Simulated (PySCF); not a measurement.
Gas-phase reaction: 2 SiHF ⇌ SiHF2 + SiH

Computed with PySCF and rigid-rotor harmonic-oscillator thermochemistry at 1 bar. † marks an energy on the PBE0/def2-TZVP geometry and frequencies; other levels use their own. CCSD(T) freezes the core. 6-31G* has spherical d functions here. Open shells (unrestricted): SiHF2 (multiplicity 2), SiH (multiplicity 2, electronic degeneracy 4); the rest are closed-shell singlets. Spin-orbit splitting is ignored; it lowers the true energy and changes the entropy of SiH. B3LYP is the form with VWN-RPA correlation. SiHF, SiHF2: computed as isolated molecules; such fragments, hydroxides, amides, oligomers or adducts are transient or little studied in the gas. CCSD(T) isn't extrapolated to the basis-set limit; its ΔH°(298 K) is 89.8 kJ in def2-SVP and 87.7 kJ in def2-TZVPP. The harmonic model lacks anharmonicity and excited electronic states, which grow with temperature; levels with a mode under 35 cm⁻¹ are left out. Warning, large T1 diagnostic: SiH (CCSD(T)/def2-TZVPP†).

```json
[
 {"level": "B3LYP/6-31G*", "ΔE electronic, kJ": "82", "ΔH°(298 K), kJ": "84", "ΔS°(298 K), J/K": "-8", "ΔG°(1000 K), kJ": "90"},
 {"level": "CCSD(T)/def2-SVP†", "ΔE electronic, kJ": "87", "ΔH°(298 K), kJ": "90", "ΔS°(298 K), J/K": "-8", "ΔG°(1000 K), kJ": "95"},
 {"level": "CCSD(T)/def2-TZVPP†", "ΔE electronic, kJ": "85", "ΔH°(298 K), kJ": "88", "ΔS°(298 K), J/K": "-8", "ΔG°(1000 K), kJ": "93"},
 {"level": "PBE0/def2-SVP†", "ΔE electronic, kJ": "70", "ΔH°(298 K), kJ": "73", "ΔS°(298 K), J/K": "-8", "ΔG°(1000 K), kJ": "78"},
 {"level": "PBE0/def2-TZVP", "ΔE electronic, kJ": "65", "ΔH°(298 K), kJ": "68", "ΔS°(298 K), J/K": "-8", "ΔG°(1000 K), kJ": "73"},
 {"level": "r2SCAN/def2-TZVP†", "ΔE electronic, kJ": "49", "ΔH°(298 K), kJ": "51", "ΔS°(298 K), J/K": "-8", "ΔG°(1000 K), kJ": "57"}
]
```
ΔH° is lowest at r2SCAN/def2-TZVP† and highest at CCSD(T)/def2-SVP†. No reference value is set beside these.
